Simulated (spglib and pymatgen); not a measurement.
## Pr₃(GaNi₃)₂ in Im-3m

```cif
data_Ga8Ni24Pr12
_chemical_formula_sum 'Pr12 Ga8 Ni24'
_space_group_name_H-M_alt 'Im-3m'
_space_group_IT_number 229
_space_group_name_Hall '-I 4 2 3'
_cell_length_a 9.03857
_cell_length_b 9.03857
_cell_length_c 9.03857
_cell_angle_alpha 90.000
_cell_angle_beta 90.000
_cell_angle_gamma 90.000
loop_
_atom_site_label
_atom_site_type_symbol
_atom_site_symmetry_multiplicity
_atom_site_Wyckoff_symbol
_atom_site_fract_x
_atom_site_fract_y
_atom_site_fract_z
_atom_site_occupancy
Pr1 Pr 12 e 0.00000 0.00000 0.29146 1
Ga1 Ga 8 c 0.25000 0.25000 0.25000 1
Ni1 Ni 24 h 0.00000 0.33412 0.33412 1
```

**Question.** Do the factor-group analysis of the Γ-point phonons.

**Answer.** Point group m-3m, 22 atoms in the primitive cell, 66 modes. Γ = 2A1g + A2g + 3Eg + 3T1g + 3T2g + 2A2u + 2Eu + 7T1u + 4T2u. Acoustic: T1u. IR active: 6T1u. Raman active: 2A1g + 3Eg + 3T2g. Silent: A2g + 3T1g + 2A2u + 2Eu + 4T2u. (Labels as in phonopy's character tables, standard setting.)

Coordinates from mp-1191719 of the Materials Project (computed, not measured). By spglib and pymatgen, symprec 0.01 Å.
